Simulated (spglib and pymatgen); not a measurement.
PbSe2O5 in P2₁/c

Space group P2₁/c (No. 14); a = 4.557 Å, b = 9.522 Å, c = 12.520 Å, α = γ = 90.00°, β = 111.07°

| atom | site | symmetry | x | y | z |
|---|---|---|---|---|---|
| Pb | 4e | 1 | 0.4568 | 0.4577 | 0.1537 |
| Se | 4e | 1 | 0.0933 | 0.2501 | 0.3863 |
| Se | 4e | 1 | 0.8534 | 0.1445 | 0.0800 |
| O | 4e | 1 | 0.1783 | 0.1574 | 0.0247 |
| O | 4e | 1 | 0.2375 | 0.0903 | 0.4430 |
| O | 4e | 1 | 0.0368 | 0.0425 | 0.1928 |
| O | 4e | 1 | 0.1178 | 0.8069 | 0.3651 |
| O | 4e | 1 | 0.2951 | 0.7289 | 0.1534 |

Expand the sites to the full conventional cell.

32 atoms, in fractional coordinates:

```json
[
 {"atom": "Pb", "x": "0.4568", "y": "0.0423", "z": "0.6537"},
 {"atom": "Pb", "x": "0.4568", "y": "0.4577", "z": "0.1537"},
 {"atom": "Pb", "x": "0.5432", "y": "0.5423", "z": "0.8463"},
 {"atom": "Pb", "x": "0.5432", "y": "0.9577", "z": "0.3463"},
 {"atom": "Se", "x": "0.0933", "y": "0.2500", "z": "0.3863"},
 {"atom": "Se", "x": "0.0933", "y": "0.2500", "z": "0.8863"},
 {"atom": "Se", "x": "0.9067", "y": "0.7500", "z": "0.1137"},
 {"atom": "Se", "x": "0.9067", "y": "0.7500", "z": "0.6137"},
 {"atom": "Se", "x": "0.1466", "y": "0.6445", "z": "0.4200"},
 {"atom": "Se", "x": "0.1466", "y": "0.8555", "z": "0.9200"},
 {"atom": "Se", "x": "0.8534", "y": "0.1445", "z": "0.0800"},
 {"atom": "Se", "x": "0.8534", "y": "0.3555", "z": "0.5800"},
 {"atom": "O", "x": "0.1783", "y": "0.1574", "z": "0.0247"},
 {"atom": "O", "x": "0.1783", "y": "0.3426", "z": "0.5247"},
 {"atom": "O", "x": "0.8217", "y": "0.6574", "z": "0.4753"},
 {"atom": "O", "x": "0.8217", "y": "0.8426", "z": "0.9753"},
 {"atom": "O", "x": "0.2375", "y": "0.0903", "z": "0.4430"},
 {"atom": "O", "x": "0.2375", "y": "0.4097", "z": "0.9430"},
 {"atom": "O", "x": "0.7625", "y": "0.5903", "z": "0.0570"},
 {"atom": "O", "x": "0.7625", "y": "0.9097", "z": "0.5570"},
 {"atom": "O", "x": "0.0368", "y": "0.0425", "z": "0.1928"},
 {"atom": "O", "x": "0.0368", "y": "0.4575", "z": "0.6928"},
 {"atom": "O", "x": "0.9632", "y": "0.5425", "z": "0.3072"},
 {"atom": "O", "x": "0.9632", "y": "0.9575", "z": "0.8072"},
 {"atom": "O", "x": "0.1178", "y": "0.6931", "z": "0.8651"},
 {"atom": "O", "x": "0.1178", "y": "0.8069", "z": "0.3651"},
 {"atom": "O", "x": "0.8822", "y": "0.1931", "z": "0.6349"},
 {"atom": "O", "x": "0.8822", "y": "0.3069", "z": "0.1349"},
 {"atom": "O", "x": "0.2951", "y": "0.7289", "z": "0.1534"},
 {"atom": "O", "x": "0.2951", "y": "0.7711", "z": "0.6534"},
 {"atom": "O", "x": "0.7049", "y": "0.2289", "z": "0.3466"},
 {"atom": "O", "x": "0.7049", "y": "0.2711", "z": "0.8466"}
]
```

Coordinates from mp-662535 of the Materials Project (computed, not measured). (spglib and pymatgen; tolerance 0.01 Å.)
